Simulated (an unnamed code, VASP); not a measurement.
# Cross-check of SnGe2 between VASP and the unnamed code

One calculation is typed for both programs; each brings its own data sets. How far apart do they land? The cell is generated by rule, not measured, and may not be a known phase. The cell is taken from a series of runs on this material, whose earlier steps may have relaxed, scaled, displaced or heated it; both programs get it as it stands.

Calculated with the unnamed code; plane waves, with VASP 6.6.1 beside it; PBEsol.

The structure was built from a prototype and need not be the compound's stable phase.

## (1) The starting structure

It takes space group Pn-3m (No. 224, cubic). The conventional cell has a = 6.300 Å, b = 6.300 Å, c = 6.300 Å, α = 90.00°, β = 90.00°, γ = 90.00°. Nearest to Sn lie 4 Ge at 2.73 Å. Nearest to Ge lie 2 Sn at 2.73 Å. Farther neighbours are not listed.

## (2) the unnamed code: single point, PBEsol

The unnamed code runs on its default PAW (the set named soft_2) files.

A single point takes one fixed geometry, so differences don't come from the geometry; what else differs is listed under the comparison.

Input file input.yaml:

```yaml
crystal:
  lattice:
    - [6.30005, 0.0, 0.0]
    - [0.0, 6.30005, 0.0]
    - [0.0, 0.0, 6.30005]
  atoms:
    - { symbol: Sn, position: [0.0, 0.0, 0.0] }
    - { symbol: Sn, position: [0.5, 0.5, 0.5] }
    - { symbol: Ge, position: [0.25, 0.25, 0.25] }
    - { symbol: Ge, position: [0.75, 0.75, 0.25] }
    - { symbol: Ge, position: [0.75, 0.25, 0.75] }
    - { symbol: Ge, position: [0.25, 0.75, 0.75] }
kpoints:
  mp_grid: { grid: [4, 4, 4] }
hamiltonian:
  xc: pbesol
scf:
  occupations: { method: gaussian, width: 0.1 }
output:
  forces: true
  stress: true
  eigenvalues: true
```

The run is started by

```sh
> dft run input.yaml --threads 8 --pin off --max-ram 14336MiB --backend cpu --events-out ev --progress --plain --runs-dir out
```

Numbers of over 12 decimals in the logs are rounded to 6 here.

The program printed:

```text
Engine: dft, aarch64-unknown-linux-gnu
Pseudopotentials: kind: paw
Pseudopotential: Sn, paw, valence charge 14, recommended cutoff 420 eV (normal), Sn.paw
Pseudopotential: Ge, paw, valence charge 14, recommended cutoff 420 eV (normal), Ge.paw
Functional definition: PBEsol
  exchange = pbesol_x
  correlation = pbesol_c
Crystal: 6 atoms, lattice volume = 250.053 Å³
Basis set: ecut = 420 eV, 4945 PW (Γ), exchange–correlation on 90×90×90 points (8 copies of the dense FFT grid, shifted against one another)
Bands: 51, of which v1, the nominal top of the filled ones, is band 42 counted from 1 (41 counted from 0)
Symmetry: 48 space group operations
Space group: Pn-3m (ITA 224), of the structure as read, at distance tolerance 6.3e-5 Å
k-points: 10 of 64
Non-local potential: Sn, projectors of the file, l = 0: 2, l = 1: 2, l = 2: 2, l = 3: 2
Non-local potential: Ge, projectors of the file, l = 0: 2, l = 1: 2, l = 2: 3, l = 3: 1
PAW form: soft (Blöchl's): semilocal exchange-correlation on the pseudo side does not see the compensation charge
PAW frozen core: Sn, regenerated for the run's functional, and the local potential with it (the file was generated under x = pbe(κ = 0.804, μ = 0.219515), c = pbe(β = 0.066725))
PAW frozen core: Ge, regenerated for the run's functional, and the local potential with it (the file was generated under x = pbe(κ = 0.804, μ = 0.219515), c = pbe(β = 0.066725))
PAW one-centre angular grid: Sn, 590 points (default); XC on 64 Gauss nodes
PAW one-centre angular grid: Ge, 590 points (default); XC on 64 Gauss nodes
Initial density: superposition of atomic densities (neutral atoms: chi_scale 0, normalization atom), corrected by the library's trained network
Initial wavefunctions: pseudopotential atomic-orbital guess
Functional: x = pbesol(κ = 0.804, μ = 0.123457), c = pbesol(β = 0.046)
SCF iter   1: F=—  HF=-28906.132121 eV  |F-HF|=—  |Δ(HF+E_count)|=         —  Δρ=3.12e-3  dr2=3.46e-2  ethr=1.77e-3  ⟨swp⟩=7.5  Hψ=1917  notcnv=0
preconditioner: auto → LDOS  [insulator: Δε(μ)=0.191 eV  Ē_g=6.291 eV  σ=0.100 eV  W_gap=0.53  n_scr=56 (ndim 8)  ℏωp=11.5 eV  f_vac=0.072  D(μ)=4.36/eV (n_scr^D=26)  ε∞_Penn≈4.3  β→1.0]
SCF iter   2: F=—  HF=-28906.121065 eV  |F-HF|=—  |Δ(HF+E_count)|=   1.11e-2  Δρ=5.31e-4  dr2=6.91e-4  ethr=4.11e-5  ⟨swp⟩=2.0  Hψ=708  notcnv=0
SCF iter   3: F=—  HF=-28906.121231 eV  |F-HF|=—  |Δ(HF+E_count)|=   1.66e-4  Δρ=1.82e-4  dr2=6.33e-5  ethr=8.22e-7  ⟨swp⟩=2.0  Hψ=915  notcnv=0
automatic band count: iteration 3 solves 50 bands in place of 51: the levels show a gap, and the empty bands left out lie too high to hold charge; the band table lists the bands solved (type scf.n_extra_bands for more)
SCF iter   4: F=—  HF=-28906.121185 eV  |F-HF|=—  |Δ(HF+E_count)|=   4.54e-5  Δρ=8.59e-5  dr2=1.53e-5  ethr=7.53e-8  ⟨swp⟩=2.0  Hψ=913  notcnv=0
SCF iter   5: F=—  HF=-28906.121176 eV  |F-HF|=—  |Δ(HF+E_count)|=   9.33e-6  Δρ=3.64e-5  dr2=3.20e-6  ethr=1.82e-8  ⟨swp⟩=2.0  Hψ=913  notcnv=0
SCF iter   6: F=—  HF=-28906.121175 eV  |F-HF|=—  |Δ(HF+E_count)|=   8.91e-7  Δρ=1.31e-5  dr2=5.75e-7  ethr=3.81e-9  ⟨swp⟩=3.0  Hψ=960  notcnv=0
SCF iter   7: F=-28906.121175 eV  HF=-28906.121175 eV  |F-HF|=1.35e-8  |Δ(HF+E_count)|=   2.50e-7  Δρ=2.38e-6  dr2=2.14e-8  ethr=1.19e-10  ⟨swp⟩=6.3  Hψ=2161  notcnv=0
SCF 1 converged in 7 iterations: F = -28906.121175 eV  dr2 = 2.14e-8
  greatest PAW one-centre occupation: 0.998 electrons in one spin orbital (limit 2), on the Ge atom at site 3 (counted from 0), in its partial waves of l = 2
SCF converged after 7 iterations
Free energy (F): -28906.121175 eV
Harris-Foulkes:  -28906.121175 eV  (|F-HF|=1.35e-8)
Internal energy: -28906.099377 eV  (E = F + TS)
E sigma→0 (E₀):  -28906.110276 eV
Entropy (-TS):   -0.021798 eV (-3.633 meV/atom)
Fermi energy:    3.509297 eV
--- Per-component energies (eV) ---
  E_band       = -1236.200537
  E_kinetic    = 801.211023
  E_local      = -14289.532787  (includes V_loc(G=0)·N_el)
  E_nonlocal   = 1601.720728
  E_hartree    = 6507.679728
  E_xc         = -1046.802510
  E_vxc        = -436.601884  (∫ρ·V_xc dr)
  E_paw        = -16027.880622  (= ΣΔE_a)
  E_vpaw       = -1928.369899  (= ΣTr[D̂ρ^β])
  E_aug_tail   = 0.001060  (compensation charges beyond the density's cutoff)
  E_ewald      = -6456.737422
  E_core_change = 4.241424  (= ΣΔE_core)
  E_smearing   = -0.021798  (= −TS)
  E_closure    = 0.000000  (closes the sum)
  Σ components = -28906.121175   (vs F -28906.121175, Δ=0.00e0)
--- Forces (eV/Å), atoms counted from 1 ---
  atom   1  Sn     0.00000000    -0.00000000     0.00000000
  atom   2  Sn    -0.00000000     0.00000000    -0.00000000
  atom   3  Ge     0.00000000    -0.00000000     0.00000000
  atom   4  Ge     0.00000000    -0.00000000    -0.00000000
  atom   5  Ge     0.00000000    -0.00000000    -0.00000000
  atom   6  Ge     0.00000000    -0.00000000     0.00000000
  max |Σ_I F_I| component: 3.13e-28 eV/Å
--- Stress (GPa, compression-positive) ---
       -3.068353      -0.000000       0.000000
        0.000000      -3.068353       0.000000
        0.000000       0.000000      -3.068353
  P = ⅓ Tr σ = -3.0684 GPa (-30.684 kbar)
--- Band table (eV; the first three rows and the last of 10) ---
  k-point 0: bands = [... 38 lower, 1.1192, 2.2307, 2.2307, 4.1334, 4.1334, 4.1334, 4.8799, 4.8799, ... 4 higher]
  k-point 1: bands = [... 38 lower, 2.2326, 2.4191, 2.4193, 3.6949, 3.7908, 3.7908, 4.4263, 4.4832, ... 4 higher]
  k-point 2: bands = [... 38 lower, 2.8133, 2.8133, 2.9549, 2.9549, 3.7371, 3.7371, 4.1399, 4.1399, ... 4 higher]
  k-point 9: bands = [... 38 lower, 0.5161, 3.3297, 3.3297, 3.3297, 4.7222, 4.7222, 4.9333, 4.9333, ... 4 higher]
```

Elapsed: 2.5 s, on 8 threads of Arm Neoverse N1, shared host; peak memory 0.91 GiB.

The run ends at a pressure of -3.07 GPa.

## (3) VASP: single point, PBEsol

The same cell, functional, mesh and smearing now go to VASP, with its own data sets.

Lines of VASP's logs that name or quote its potential files are left out.

Input file INCAR:

```
SYSTEM = SnGe2
PREC = Accurate
ENCUT = 500
EDIFF = 1E-06
NELM = 120
ISMEAR = 0
SIGMA = 0.1
LREAL = .FALSE.
ALGO = Normal
GGA = PS
NBANDS = 52
LORBIT = 11
LWAVE = .FALSE.
LCHARG = .FALSE.
ISIF = 2
LASPH = .TRUE.
GGA_COMPAT = .FALSE.
KPAR = 2
```

Input file POSCAR:

```
SnGe2
1.0
    6.3000500000      0.0000000000      0.0000000000
    0.0000000000      6.3000500000      0.0000000000
    0.0000000000      0.0000000000      6.3000500000
Sn Ge
2 4
Direct
    1.0000000000      0.0000000000      1.0000000000
    0.5000000000      0.5000000000      0.5000000000
    0.2500000000      0.2500000000      0.2500000000
    0.7500000000      0.7500000000      0.2500000000
    0.7500000000      0.2500000000      0.7500000000
    0.2500000000      0.7500000000      0.7500000000
```

Input file KPOINTS:

```
Automatic mesh
0
Gamma
4 4 4
0 0 0
```

Potentials, in the order of the species: Sn_d and Ge_d (PBE family, release 64).

The run is started by

```sh
> mpirun -np 2 vasp_std
```

The program printed:

```text
[banner, memory and clock lines left out]
running    2 mpi-ranks, on    1 nodes
 distrk:  each k-point on    1 cores,    2 groups
 distr:  one band on    1 cores,    1 groups

 POSCAR found type information on POSCAR SnGe
 POSCAR found :  2 types and       6 ions
|                                                                             |
|               ----> ADVICE to this user running VASP <----                  |
|                                                                             |
|     You enforced a specific xc type in the INCAR file but a different       |
|     [... a line on the potential file left out ...]
|     I HOPE YOU KNOW WHAT YOU ARE DOING!                                     |
|                                                                             |

 LDA part: xc-table for (Slater+PW92), standard interpolation
 POSCAR, INCAR and KPOINTS ok, starting setup
 FFT: planning ... GRIDC
 FFT: planning ... GRID_SOFT
 FFT: planning ... GRID
 WAVECAR not read
 entering main loop
       N       E                     dE             d eps       ncg     rms          rms(c)
DAV:   1     0.891349764235E+03    0.89135E+03   -0.40827E+04  1228   0.306E+03
DAV:   2     0.166907274586E+03   -0.72444E+03   -0.70501E+03  1040   0.876E+02
DAV:   3    -0.686290428058E+01   -0.17377E+03   -0.17127E+03  1176   0.249E+02
DAV:   4    -0.206374343574E+02   -0.13775E+02   -0.13693E+02  1184   0.785E+01
DAV:   5    -0.210593038788E+02   -0.42187E+00   -0.42164E+00  1184   0.153E+01    0.369E+00
DAV:   6    -0.208959992720E+02    0.16330E+00   -0.35090E-01  1464   0.397E+00    0.197E+00
DAV:   7    -0.208351457725E+02    0.60853E-01   -0.19214E-01  1216   0.228E+00    0.281E-01
DAV:   8    -0.208363775607E+02   -0.12318E-02   -0.27234E-02  1212   0.962E-01    0.169E-01
DAV:   9    -0.208366412966E+02   -0.26374E-03   -0.19016E-03  1388   0.191E-01    0.772E-02
DAV:  10    -0.208366551245E+02   -0.13828E-04   -0.15402E-04  1276   0.109E-01    0.274E-02
DAV:  11    -0.208366656477E+02   -0.10523E-04   -0.20595E-05  1128   0.362E-02    0.454E-03
DAV:  12    -0.208366647746E+02    0.87308E-06   -0.37932E-06  1036   0.150E-02
   1 F= -.20836665E+02 E0= -.20825764E+02  d E =-.218016E-01
```

From OUTCAR (step 3):

```text
ion  position               nearest neighbor table
   1  0.000  0.000  0.000-   3 2.73   4 2.73   5 2.73   6 2.73
   2  0.500  0.500  0.500-   3 2.73   4 2.73   5 2.73   6 2.73
   3  0.250  0.250  0.250-   1 2.73   2 2.73
   4  0.750  0.750  0.250-   1 2.73   2 2.73
   5  0.750  0.250  0.750-   1 2.73   2 2.73
   6  0.250  0.750  0.750-   1 2.73   2 2.73

  LATTYP: Found a simple cubic cell.
 ALAT       =     6.3000500000

 Subroutine GETGRP returns: Found 48 space group operations
 (whereof 24 operations were pure point group operations)

The static configuration has the point symmetry T_d .
 The point group associated with its full space group is O_h .

 Found     10 irreducible k-points:

   k-points           NKPTS =     10   k-points in BZ     NKDIM =     10   number of bands    NBANDS=     52

   dimension x,y,z NGX =    48 NGY =   48 NGZ =   48
   dimension x,y,z NGXF=    96 NGYF=   96 NGZF=   96

   ENCUT  =  500.0 eV  36.75 Ry    6.06 a.u.  11.49 11.49 11.49*2*pi/ulx,y,z

   NELECT =      84.0000    total number of electrons

 k-points in reciprocal lattice and weights: Automatic mesh
   0.00000000  0.00000000  0.00000000       0.016
   0.25000000  0.00000000  0.00000000       0.094
   0.50000000  0.00000000  0.00000000       0.047
   0.25000000  0.25000000  0.00000000       0.188
   0.50000000  0.25000000  0.00000000       0.188
   0.50000000  0.50000000  0.00000000       0.047
   0.25000000  0.25000000  0.25000000       0.125
   0.50000000  0.25000000  0.25000000       0.188
   0.50000000  0.50000000  0.25000000       0.094
   0.50000000  0.50000000  0.50000000       0.016

 average (electrostatic) potential at core
       1-105.1215       2-105.1215       3 -77.6909       4 -77.6909       5 -77.6909
       6 -77.6909

 E-fermi :   1.6038

 k-point     1 :       0.0000    0.0000    0.0000
  band No.  band energies     occupation
    ...
     37      -0.7862      2.00000
     38      -0.7862      2.00000
     39      -0.7862      2.00000
     40       0.3250      2.00000
     41       0.3250      2.00000
     42       2.2273      0.00000
     43       2.2273      0.00000
     44       2.2273      0.00000
     45       2.9762      0.00000
     46       2.9762      0.00000
    ...

 k-point     2 :       0.2500    0.0000    0.0000
  band No.  band energies     occupation
    ...
     37      -0.8306      2.00000
     38      -0.8306      2.00000
     39       0.3277      2.00000
     40       0.5134      2.00000
     41       0.5137      2.00000
     42       1.7890      0.00884
     43       1.8852      0.00007
     44       1.8852      0.00007
     45       2.5210      0.00000
     46       2.5777      0.00000
    ...

 k-point     3 :       0.5000    0.0000    0.0000
  band No.  band energies     occupation
    ...
     38      -0.8803      2.00000
     39       0.9080      2.00000
     40       0.9080      2.00000
     41       1.0492      2.00000
     42       1.0492      2.00000
     43       1.8316      0.00127
     44       1.8316      0.00127
     45       2.2342      0.00000
     46       2.2342      0.00000
     47       2.5047      0.00000
    ...

  Total       -4.8982512     -4.8982512     -4.8982512      0.0000000     -0.0000000      0.0000000
  in kB      -31.3848201    -31.3848201    -31.3848201      0.0000000     -0.0000000      0.0000000
  external PRESSURE =     -31.3848201 kB  Pullay stress =       0.0000000 kB

  energy-cutoff  :      500.00
  volume of cell :      250.05
      direct lattice vectors                 reciprocal lattice vectors
     6.300050000  0.000000000  0.000000000     0.158728899  0.000000000  0.000000000
     0.000000000  6.300050000  0.000000000     0.000000000  0.158728899  0.000000000
     0.000000000  0.000000000  6.300050000     0.000000000  0.000000000  0.158728899

 POSITION                                       TOTAL-FORCE (eV/Angst)
 -----------------------------------------------------------------------------------
      0.00000      0.00000      0.00000         0.000000      0.000000      0.000000
      3.15002      3.15002      3.15002        -0.000000      0.000000      0.000000
      1.57501      1.57501      1.57501        -0.000000     -0.000000     -0.000000
      4.72504      4.72504      1.57501         0.000000     -0.000000      0.000000
      4.72504      1.57501      4.72504        -0.000000     -0.000000      0.000000
      1.57501      4.72504      4.72504         0.000000      0.000000     -0.000000
 -----------------------------------------------------------------------------------
    total drift:                               -0.000000     -0.000000      0.000000

  FREE ENERGIE OF THE ION-ELECTRON SYSTEM (eV)
  ---------------------------------------------------
  free  energy   TOTEN  =       -20.8366647746 eV

  energy  without entropy=      -20.8148631571  energy(sigma->0) =      -20.82576397

 total charge
# of ion       s       p       d       tot
------------------------------------------
    1        1.240   1.023   9.986  12.250
    2        1.240   1.023   9.986  12.250
    3        1.282   0.837   9.973  12.092
    4        1.282   0.837   9.973  12.092
    5        1.282   0.837   9.973  12.092
    6        1.282   0.837   9.973  12.092
--------------------------------------------------
tot          7.609   5.393  59.864  72.866

[... 3 further parts left out ...]
```

The run ends at a pressure of -3.14 GPa.

## (4) Differences

Known differences besides the potentials themselves: the cutoff is 420 eV in the unnamed code and 500 eV in VASP; the unnamed code makes its cores anew for this functional, VASP keeps those of its PBE data sets. Total energies have different zeros and are not compared.

Both answers:

| quantity | unnamed code | VASP | difference |
| --- | --- | --- | --- |
| pressure (GPa) | -3.07 | -3.14 | +0.07 |

## (5) What came out

| Quantity | Value |
| --- | --- |
| difference in pressure (single point, PBEsol) | 0.070 GPa |

The difference in pressure is 0.070 GPa (single point, PBEsol), within the 1 GPa picked in this series as the mark of a large difference. How closely two codes agree says nothing of how well the functional describes the real material.

[Lines on the potential files, build, host, timing and source positions are cut from VASP's logs without a mark.]

[Logs are printed without paths, hosts, clocks, repeated set-up lines and the standing remarks that a program may print on its own settings, such as how far it seeks lower states.]

[Hosts, paths, dates, database ids (printed as entryN), source tags and the programs' standing remarks are cut or masked in the printed files.]

[VASP runs that did not converge can be left out without a line of their own.]
